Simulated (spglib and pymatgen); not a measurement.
Film: Tm2SO2, P-3m1 (No. 164), a = b = 3.7139 Å, c = 6.4925 Å, α = β = 90.00°, γ = 120.00°.

Substrate: Al2O3, R-3c, hexagonal axes (No. 167), a = b = 4.8050 Å, c = 13.1162 Å, α = β = 90.00°, γ = 120.00°; face (100).

**Question.** Find a small coincidence cell for low-index faces of Tm2SO2 on Al2O3 (100), and its misfit.

**Answer.** This is not unique; one that fits is lattice matching after Zur and McGill, cells up to 250 Å², about 3 % in length and 1 % in angle, strain as put on the film; geometry alone, chemistry at the interface ignored.

| film face | film meshes | substrate meshes | area (Å²) | side 1 (Å) | side 2 (Å) | angle (°) | strain 1 (%) | strain 2 (%) |
|---|---|---|---|---|---|---|---|---|
| (001) | 16 | 3 | 189.1 | 13.12 | 14.42 | 90.0 | +2.0 | -3.0 |
| (100) | 8 | 3 | 189.1 | 13.12 | 14.42 | 90.0 | +1.0 | -3.0 |
| (110) | none | – | – | – | – | – | – | – |
| (012) | none | – | – | – | – | – | – | – |

Al2O3: Structure: Materials Project mp-1143, relaxed with DFT.

Structure: Materials Project mp-3556, relaxed with DFT. (spglib and pymatgen; tolerance 0.01 Å.)
